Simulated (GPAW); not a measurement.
# Work function of 2H-HfI2 monolayer at several levels, part 2 of 2

How far do functional and basis move the work function of 2H-HfI2 monolayer? Where a layer proves gapped, the work function hangs on where the smearing puts the Fermi level, and the band edges take its place.

GPAW 26.7.0; GPAW, PAW setups; layer in a repeated cell with vacuum, relaxation of atoms and in-plane cell (the session's first sound run).

So far, upper work function (eV): step 3 (plane waves, PBE) 2.86; step 5 (self-consistent run: xc = "RPBE") 2.75; step 6 (OptPBE vdW: xc = "optPBE-vdW", GPAW, PAW setups, GPAW) 3.13; step 7 (self-consistent run: xc = "vdW-DF2", GPAW, PAW setups, GPAW) 3.31; step 8 (self-consistent run: xc = "LDA") 3.12.

## (9) Real-space grid: mode = "fd"

A real-space grid is a second complete basis, so it checks the plane-wave result.

run.py

```python
import json
import numpy as np
from ase import Atoms
from gpaw import GPAW

slab = Atoms(
    ['I', 'Hf', 'I'],
    positions=[
        [0.00000, 2.17711, 9.00000],
        [0.00000, -0.00000, 10.94996],
        [0.00000, 2.17711, 12.89990]],
    cell=[[3.77086, -0.0, 0.0], [-1.88543, 3.26565, 0.0], [0.0, 0.0, 21.8999]],
    pbc=[True, True, False])

slab.calc = GPAW(mode='fd', h=0.18, xc='PBE', kpts={'size': (9, 9, 1), 'gamma': True},
                 occupations={'name': 'fermi-dirac', 'width': 0.05}, nbands='160%',
                 convergence={'density': 1e-05}, maxiter=200,
                 poissonsolver={'dipolelayer': 'xy'},
                 symmetry={'tolerance': 1e-3}, txt='slab.txt')
result = {}
energy = slab.get_potential_energy()
fermi = slab.calc.get_fermi_level()
v = slab.calc.get_electrostatic_potential().mean((0, 1)) - fermi
n = slab.calc.get_pseudo_density().mean((0, 1))
L = slab.cell[2, 2]
z = np.arange(len(v)) * L / len(v)
low, high = slab.positions[:, 2].min(), slab.positions[:, 2].max()
below, above = np.interp([low - 6.8, high + 6.8], z, v)
slopes = [np.interp(x, z, np.gradient(v, z)) for x in (low - 6.8, high + 6.8)]
eps = np.array([[slab.calc.get_eigenvalues(k, s) for k in range(len(slab.calc.get_ibz_k_points()))]
                for s in range(slab.calc.get_number_of_spins())]) - fermi
top, bottom = eps[eps < 0].max(), eps[eps > 0].min()
dipole = slab.get_dipole_moment()[2]
print(f'energy {energy:.4f} eV, Fermi level {fermi:.4f} eV, dipole {dipole:.5f} e A')
print(f'potential 6.8 A off the faces, from the Fermi level: lower {below:.4f} eV, upper {above:.4f} eV')
print(f'slope of the potential there: lower {slopes[0]:.5f}, upper {slopes[1]:.5f} eV/A')
print(f'nearest levels on the mesh: {top:.4f} and {bottom:.4f} eV')
print('magnetic moment', round(slab.get_magnetic_moment(), 3))
result.update(energy=energy, fermi=fermi, dipole=dipole, below=below, above=above, slopes=slopes, edges=[top, bottom],
              z=z.tolist(), v=v.tolist(), n=n.tolist(), positions=slab.positions.tolist(),
              forces=slab.get_forces(apply_constraint=False).tolist(), moments=slab.get_magnetic_moments().tolist())
json.dump(result, open('result.json', 'w'))
```

Run with:

```console
OMP_NUM_THREADS=1 OPENBLAS_NUM_THREADS=1 python run.py
```

It took 2.6 min on 1 thread of Intel Xeon Platinum 8175M at 2.50GHz (Skylake/Cascade Lake), shared host; peak memory 0.54 GiB.

Numbers from this step:

```yaml
dipole_along_the_normal: 7.83e-5 e·Å
levels_nearest_the_fermi_level_on_the_mesh: -0.3646, 0.4404 eV from the Fermi level
upper_work_function: 2.855 eV
lower_work_function: 2.857 eV
upper_ionisation_energy: 3.220 eV
```

The highest filled level lies 0.365 eV under the Fermi level, so the ionisation energy from the upper face is 2.855 + 0.365 = 3.220 eV, against 3.220 eV in the base run.

## (10) Atomic orbitals: mode = "lcao"

Atom-centred orbitals end a few angstrom from the surface, which tests how much the density's tail matters.

run.py: that of step 9 with these lines changed.

```diff
@@ -14,4 +14,4 @@
 
-slab.calc = GPAW(mode='fd', h=0.18, xc='PBE', kpts={'size': (9, 9, 1), 'gamma': True},
-                 occupations={'name': 'fermi-dirac', 'width': 0.05}, nbands='160%',
+slab.calc = GPAW(mode='lcao', basis='dzp', h=0.18, xc='PBE', kpts={'size': (9, 9, 1), 'gamma': True},
+                 occupations={'name': 'fermi-dirac', 'width': 0.05}, nbands='120%',
                  convergence={'density': 1e-05}, maxiter=200,
```

Wall time 2.6 min (1 thread); peak memory 0.33 GiB.

This step gave:

```
dipole along the normal                    : 7.82e-5 e·Å
levels nearest the Fermi level on the mesh : -0.3796, 0.4540 eV from the Fermi level
upper work function                        : 2.432 eV
lower work function                        : 2.434 eV
upper ionisation energy                    : 2.812 eV
```

The highest filled level lies 0.380 eV under the Fermi level, so the ionisation energy from the upper face is 2.432 + 0.380 = 2.812 eV, against 3.220 eV in the base run.

## (11) Cost and result by level

Times are for 1 thread of Intel Xeon Platinum 8175M at 2.50GHz (Skylake/Cascade Lake), shared host. The runs compared:

```tsv
no.	run	upper ionisation energy (eV)	time	memory (GiB)
1	pw	3.220	46 s	0.21
2	revPBE	3.119	45 s	0.21
3	RPBE	3.124	48 s	0.21
4	optPBE vdW	3.483	69 s	0.38
5	vdW DF2	3.646	71 s	0.38
6	LDA	3.470	41 s	0.2
7	fd	3.220	2.6 min	0.54
8	lcao	2.812	2.6 min	0.33
```

## (12) Side by side

Results and costs are gathered.

This step: comparison of work functions, dipole and cost (GPAW 26.7.0).

Ladder, by row:

```tsv
step	code	work function, upper (eV)	work function, lower (eV)	dipole (e Å)	wall time (s)	peak memory (GiB)	threads
pw	GPAW	2.855	2.856	1.79e-4	46.03	0.21	1
revPBE	GPAW	2.746	2.747	1.78e-4	44.91	0.21	1
RPBE	GPAW	2.754	2.755	1.78e-4	48.48	0.21	1
optPBE-vdW	GPAW	3.128	3.129	1.78e-4	69.22	0.38	1
vdW-DF2	GPAW	3.311	3.312	1.78e-4	71.37	0.38	1
LDA	GPAW	3.124	3.125	1.82e-4	41.08	0.2	1
fd	GPAW	2.855	2.857	7.83e-5	156.9	0.54	1
lcao	GPAW	2.432	2.434	7.82e-5	157.1	0.33	1
```

## (13) A changed run

One more run, with changed settings.

This step: GPAW, PAW setups; slab in vacuum (GPAW 26.7.0).

run.py: that of step 10 with these lines changed.

```diff
@@ -3,3 +3,3 @@
 from ase import Atoms
-from gpaw import GPAW
+from gpaw import GPAW, PW
 
@@ -14,5 +14,5 @@
 
-slab.calc = GPAW(mode='lcao', basis='dzp', h=0.18, xc='PBE', kpts={'size': (9, 9, 1), 'gamma': True},
-                 occupations={'name': 'fermi-dirac', 'width': 0.05}, nbands='120%',
-                 convergence={'density': 1e-05}, maxiter=200,
+slab.calc = GPAW(mode=PW(400), xc='PBE', kpts={'size': (9, 9, 1), 'gamma': True},
+                 occupations={'name': 'fermi-dirac', 'width': 0.05}, nbands='100%',
+                 convergence={'density': 1e-05}, maxiter=75,
                  poissonsolver={'dipolelayer': 'xy'},
```

Wall time 36 s (1 thread); peak memory 0.2 GiB.

The run ended with an error.

The program's message: “ValueError: zero-size array to reduction operation minimum which has no identity”

The change that led to it: nbands = "100 % of the filled bands".

## (14) What came out

```
work function, both faces (Fermi level placed in the gap by the smearing)        : 2.86 eV
ionisation energy from the upper face (highest filled level on the mesh)         : 3.22 eV
electron affinity from the upper face (lowest empty Kohn-Sham level on the mesh) : 2.41 eV
dipole along the normal                                                          : 1.8e-4 e Å, near the numerical noise
```

With plane waves and PBE the ionisation energy from the upper face is 3.22 eV and the Kohn-Sham electron affinity 2.41 eV. The levels nearest the Fermi level on the mesh lie 0.805 eV apart, so the slab is gapped there: the smearing puts the Fermi level inside the gap, and from either face the ionisation energy is the work function plus 0.36 eV. Both are Kohn-Sham levels on the mesh, and semilocal gaps are too small, so the affinity tends to come out too large and the ionisation energy too small. Work functions of a gapped slab move with the place of the Fermi level in the gap; over the runs without a planted fault the highest filled level on the mesh lies 2.81 (lcao) to 3.65 eV (vdW-DF2) under the upper vacuum level. The starting lattice was a guess from atomic radii; the relaxation moved it by -7 %. With elements this heavy, spin-orbit coupling can move band edges by tenths of an eV. The layer's cell and atoms come from the relaxation; spin-orbit coupling and temperature are left out.

[Logs are printed without paths, hosts, clocks, repeated set-up lines and the standing remarks that a program may print on its own settings, such as how far it seeks lower states.]

[Hosts, paths, dates, database ids (printed as entryN), source tags and the programs' standing remarks are cut or masked in the printed files.]
